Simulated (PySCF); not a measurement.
Gas-phase reaction: SiBr2 + 6 F = 2 BrF + SiF4

Method: PySCF energies plus ideal-gas RRHO corrections (1 bar). † marks an energy on the PBE0/def2-TZVP geometry and frequencies; other levels use their own. MP2 and CCSD(T) freeze the core. 6-31G* has spherical d functions here. Open shells (unrestricted): F (multiplicity 2); the rest are closed-shell singlets. Spin-orbit splitting is ignored; it lowers the true energy and changes the entropy of F. B3LYP is the form with VWN-RPA correlation. Br: all electrons, no relativistic terms. MP2 isn't extrapolated to the basis-set limit. CCSD(T) isn't extrapolated to the basis-set limit.

| level | ΔH°(298 K), kJ |
|---|---|
| B3LYP/6-31G* | -2053 |
| B3LYP/def2-TZVP† | -2090 |
| CCSD(T)/def2-TZVPP† | -2069 |
| MP2/def2-TZVPP† | ___ |
| PBE/def2-TZVP† | -2193 |
| r2SCAN/def2-TZVP† | ___ |
| LDA/def2-TZVP† | ___ |
| ωB97M-V/def2-TZVP† | ___ |

Q: What belongs in the gaps?

A: 
- MP2/def2-TZVPP†, ΔH°(298 K), kJ: -2219
- r2SCAN/def2-TZVP†, ΔH°(298 K), kJ: -2119
- LDA/def2-TZVP†, ΔH°(298 K), kJ: -2602
- ωB97M-V/def2-TZVP†, ΔH°(298 K), kJ: -2115
